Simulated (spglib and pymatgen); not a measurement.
Space group P2₁2₁2₁ (No. 19); a = 6.4889 Å, b = 6.6395 Å, c = 17.4223 Å, α = 90.00°, β = 90.00°, γ = 90.00°

| atom | site | symmetry | x | y | z |
|---|---|---|---|---|---|
| K | 4a | 1 | 0.5861 | 0.2291 | 0.1665 |
| K | 4a | 1 | 0.1244 | 0.0850 | 0.4896 |
| S | 4a | 1 | 0.4526 | 0.2294 | 0.3443 |
| S | 4a | 1 | 0.2452 | 0.6428 | 0.1457 |
| S | 4a | 1 | 0.9125 | 0.0859 | 0.0293 |
| S | 4a | 1 | 0.0754 | 0.1186 | 0.1291 |
| S | 4a | 1 | 0.0563 | 0.8599 | 0.1949 |

Question: Do the factor-group analysis of the Γ-point phonons.

Answer: Point group 222, 28 atoms in the primitive cell, 84 modes. Γ = 21A + 21B1 + 21B2 + 21B3. Acoustic: B1 + B2 + B3. IR active: 20B1 + 20B2 + 20B3. Raman active: 21A + 20B1 + 20B2 + 20B3. Silent: none. (Labels as in phonopy's character tables, standard setting.)

Structure: Materials Project mp-17146, relaxed with DFT. Worked out with spglib and pymatgen to 0.01 Å.
